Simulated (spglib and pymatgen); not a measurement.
Space group Cmcm (No. 63); a = 4.5846 Å, b = 9.6665 Å, c = 4.4309 Å, α = β = γ = 90.00°

| atom | site | symmetry | x | y | z |
|---|---|---|---|---|---|
| Li | 4c | m2m | 0.0000 | 0.2414 | 0.7500 |
| Li | 4c | m2m | 0.0000 | 0.4101 | 0.2500 |
| Al | 4c | m2m | 0.0000 | 0.0750 | 0.2500 |

Question: Which lines does a powder of this crystal give with Cu Kα radiation (λ = 1.54184 Å)?

Answer: Simulated powder pattern, Cu Kα, λ = 1.54184 Å (kinematic, ideal powder, no thermal factors, no anomalous dispersion; the 30 strongest lines at most, above 1 %, up to 2θ = 90°):

```tsv
2θ (°)	I/Imax (%)	hkl
18.36	25	(020)
21.45	80	(110)
27.31	29	(021)
29.52	17	(111)
39.30	27	(200)
39.79	100	(131)
40.73	24	(002)
42.61	16	(041)
43.70	4.7	(220)
45.01	4.3	(022)
46.48	19	(112)
48.52	11	(221)
51.29	2.8	(150)
55.61	6.7	(151)
57.18	7.9	(060)
57.89	17	(202)
59.36	11	(241)
61.27	3.4	(222)
61.42	4.0	(310)
71.33	3.9	(170)
71.58	17	(331)
71.59	7.8	(260)
72.55	7.5	(062)
73.50	16	(133)
75.43	2.8	(043)
76.34	4.1	(312)
84.54	2.7	(400)
85.53	4.8	(172)
85.78	9.4	(262)
88.55	3.7	(243)
```

The structure is the DFT-relaxed one (GGA, GGA+U or r2SCAN) of Materials Project entry mp-1210753. (spglib and pymatgen; tolerance 0.01 Å.)
